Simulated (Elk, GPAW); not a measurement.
A GPAW input for a self-consistent single point of NaLiICl (P1, 4 atoms in the cell) (DFT LDA (Perdew-Wang 92), plane waves, GPAW PAW datasets LDA (gpaw-data 1.0.1)):

```python
from ase import Atoms
from ase.units import GPa
from gpaw import GPAW, PW, FermiDirac

atoms = Atoms(['Na', 'Li', 'I', 'Cl'],
              cell=[[4.091640, 0.000000, 0.000000],
                    [0.000000, 4.091640, 0.000000],
                    [0.000000, 0.000000, 6.215340]],
              positions=[[2.018574, 1.964171, 3.177245],
                         [0.007205, 0.075397, -0.023065],
                         [2.032653, 1.961598, -0.032351],
                         [0.033208, 0.090474, 3.093511]],
              pbc=True)

calc = GPAW(mode=PW(800),
            xc='LDA',
            kpts={'size': (4, 4, 3), 'gamma': True},
            occupations=FermiDirac(0.01),
            nbands=-4,
            convergence={'density': 1e-05, 'bands': -2},
            symmetry={'symmorphic': False, 'tolerance': 0.0005},
            maxiter=100,
            txt='-')

atoms.calc = calc

energy = atoms.get_potential_energy()
print('Energy (eV):', round(energy, 6))
forces = atoms.get_forces()
print('Forces (eV/Ang):')
print(forces.round(5))
stress = atoms.get_stress()
print('Stress (GPa, Voigt):', (stress / GPa).round(4))
```

Problem. Translate this input to Elk.

Solution. One input that does it (others would too):

```
tasks
  0

rgkmax
  8.0

gmaxvr
  14.0

nxlo
  2

lorbcnd
  .true.

lmaxi
  2

swidth
  0.000367493

maxscl
  100

avec
    7.7320790006    0.0000000000    0.0000000000
    0.0000000000    7.7320790006    0.0000000000
    0.0000000000    0.0000000000   11.7452903714

sppath
  './'

atoms
  4
  'Na.in'
  1
  0.4933410000  0.4800450000  0.5111940000    0.0 0.0 0.0
  'Li.in'
  1
  0.0017610000  0.0184270000  -0.0037110000    0.0 0.0 0.0
  'I.in'
  1
  0.4967820000  0.4794160000  -0.0052050000    0.0 0.0 0.0
  'Cl.in'
  1
  0.0081160000  0.0221120000  0.4977220000    0.0 0.0 0.0

ngridk
  4 4 3
```

Basis, cutoffs, solver keys and any potentials are the target program's own. This input uses DFT, LDA (PW92), all-electron FP-LAPW, Elk's shipped species files, APW+lo basis with extra local orbitals. LDA parametrisations can differ slightly between programs.

The starting cell comes from a database of computed structures (which also holds hypothetical and non-ambient phases and stackings), without a prior relaxation at this level. Its atoms were displaced at random from the sites of space group no. 123.
